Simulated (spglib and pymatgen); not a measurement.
Ca₅(AlBi₃)₂ in Pbam

Space group Pbam (No. 55); a = 7.5877 Å, b = 23.5803 Å, c = 4.5879 Å, α = β = γ = 90.00°

```json
[
 {"atom": "Ca", "site": "4g", "symmetry": "..m", "x": "0.0347", "y": "0.0886", "z": "0.0000"},
 {"atom": "Ca", "site": "4g", "symmetry": "..m", "x": "0.2292", "y": "0.2552", "z": "0.0000"},
 {"atom": "Ca", "site": "2c", "symmetry": "..2/m", "x": "0.0000", "y": "0.5000", "z": "0.0000"},
 {"atom": "Al", "site": "4h", "symmetry": "..m", "x": "0.1823", "y": "0.3792", "z": "0.5000"},
 {"atom": "Bi", "site": "4g", "symmetry": "..m", "x": "0.4633", "y": "0.1362", "z": "0.0000"},
 {"atom": "Bi", "site": "4h", "symmetry": "..m", "x": "0.4893", "y": "0.3117", "z": "0.5000"},
 {"atom": "Bi", "site": "4h", "symmetry": "..m", "x": "0.2933", "y": "0.4975", "z": "0.5000"}
]
```

All Al atoms are moved by 0.15 Å along [001], the rest is kept.

**Question.** Give the symmetry of the changed crystal and its independent sites.

**Answer.** Orthorhombic, point group mm2 (order 4, from 8), Pearson symbol oP26. (No energy is implied.) Sites in one of the equivalent settings:

Space group Pba2 (No. 32); a = 7.5877 Å, b = 23.5803 Å, c = 4.5879 Å, α = β = γ = 90.00°

```
atom  site  symmetry       x       y       z
----  ----  --------  ------  ------  ------
Ca      4c         1  0.0347  0.0886  0.0000
Ca      4c         1  0.2292  0.2552  0.0000
Ca      2b       ..2  0.0000  0.5000  0.0000
Al      4c         1  0.1823  0.3792  0.5327
Bi      4c         1  0.4633  0.1362  0.0000
Bi      4c         1  0.4893  0.3117  0.5000
Bi      4c         1  0.2933  0.4975  0.5000
```

Structure: Materials Project mp-28088, relaxed with DFT. By spglib and pymatgen, symprec 0.01 Å.
